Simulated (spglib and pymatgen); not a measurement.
Space group R-3, hexagonal axes (No. 148); a = 6.1513 Å, b = 6.1513 Å, c = 14.8687 Å, α = 90.00°, β = 90.00°, γ = 120.00°

| atom | site | symmetry | x | y | z |
|---|---|---|---|---|---|
| Ba | 6c | 3. | 0.0000 | 0.0000 | 0.2512 |
| Ta | 3b | -3. | 0.0000 | 0.0000 | 0.5000 |
| Bi | 3a | -3. | 0.0000 | 0.0000 | 0.0000 |
| O | 18f | 1 | 0.1301 | 0.3633 | 0.0888 |

List the spots of the zero-order Laue zone for the beam along [211].

one of each Friedel pair, out to 0.76 1/Å (kinematic intensities, thin crystal, no double diffraction; above 0.5 % of the strongest):

```csv
hkl,g (1/Å),d (Å),I (%)
1 -2 0,0.325,3.076,90
1 1 -3,0.383,2.613,2.6
2 -2 -2,0.399,2.507,4.1
0 2 -2,0.399,2.507,4.1
2 0 -4,0.462,2.165,100
2 -3 -1,0.501,1.995,2.5
3 -2 -4,0.565,1.770,42
1 2 -4,0.565,1.770,32
3 -3 -3,0.598,1.672,0.7
0 3 -3,0.598,1.672,0.7
3 -1 -5,0.600,1.667,1.4
2 -4 0,0.650,1.538,46
1 -4 2,0.690,1.449,1.5
4 -3 -5,0.756,1.323,1.2
1 3 -5,0.756,1.323,0.6
```

The structure is the DFT-relaxed one (GGA, GGA+U or r2SCAN) of Materials Project entry mp-23092. Analysis: spglib and pymatgen, 0.01 Å.
